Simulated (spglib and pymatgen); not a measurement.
**Ag2CO3: one structure**

Ag2CO3: monoclinic, a = 3.1681 Å, b = 9.6584 Å, c = 4.9152 Å, α = 90.00°, β = 93.95°, γ = 90.00°.

### Question
Give the spacings of the planes (-2 0 3) and (-2 3 3) and the angle between them.

### Answer
d(-2 0 3) = 1.177 Å, d(-2 3 3) = 1.106 Å, angle between normals 20.1°; both lie in the zone [-3 0 -2].

### Question
Give the spacings of the planes (311) and (301) and the angle between them.

### Answer
d(311) = 1.010 Å, d(301) = 1.016 Å, angle between normals 6.0°; both lie in the zone [1 0 -3].

### Question
Give the spacings of the planes (213) and (3 0 -1) and the angle between them.

### Answer
d(213) = 1.092 Å, d(3 0 -1) = 1.045 Å, angle between normals 54.7°; both lie in the zone [-1 11 -3].

The structure is the DFT-relaxed one (GGA, GGA+U or r2SCAN) of Materials Project entry mp-4691. By spglib and pymatgen, symprec 0.01 Å.
